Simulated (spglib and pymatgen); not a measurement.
```
CELL_PARAMETERS angstrom
      5.38803     0.00000     0.00000
      0.00000     5.64732     0.00000
     -5.37651     0.00000     7.70694
ATOMIC_POSITIONS crystal
  Sm 0.26694 0.43481 0.75049
  Sm 0.73306 0.56519 0.24951
  Sm 0.73306 0.93481 0.74951
  Sm 0.26694 0.06519 0.25049
  Mn 0.00000 0.00000 0.50000
  Mn 0.00000 0.50000 0.00000
  Co 0.50000 0.50000 0.50000
  Co 0.50000 0.00000 0.00000
  O  0.14742 0.02718 0.74308
  O  0.85258 0.97282 0.25692
  O  0.85258 0.52718 0.75692
  O  0.14742 0.47282 0.24308
  O  0.75942 0.21116 0.94908
  O  0.24058 0.78884 0.05092
  O  0.24058 0.71116 0.55092
  O  0.75942 0.28884 0.44908
  O  0.34004 0.19365 0.54797
  O  0.65996 0.80635 0.45203
  O  0.65996 0.69365 0.95203
  O  0.34004 0.30635 0.04797
```

Question: Give the reciprocal lattice vectors (with 2π) and the volume of the Brillouin zone.

Answer: rows in 1/Å:
```
1.1661  0.0000  0.8135
0.0000  1.1126  0.0000
0.0000  0.0000  0.8153
```

Zone volume 1.058 Å⁻³.

Question: Reduce the Γ-centred 10×8×6 Monkhorst–Pack mesh by symmetry and time reversal: how many points are left?

Answer: 160 of 480.

The structure is the DFT-relaxed one (GGA, GGA+U or r2SCAN) of Materials Project entry mp-1188690. By spglib and pymatgen, symprec 0.01 Å.
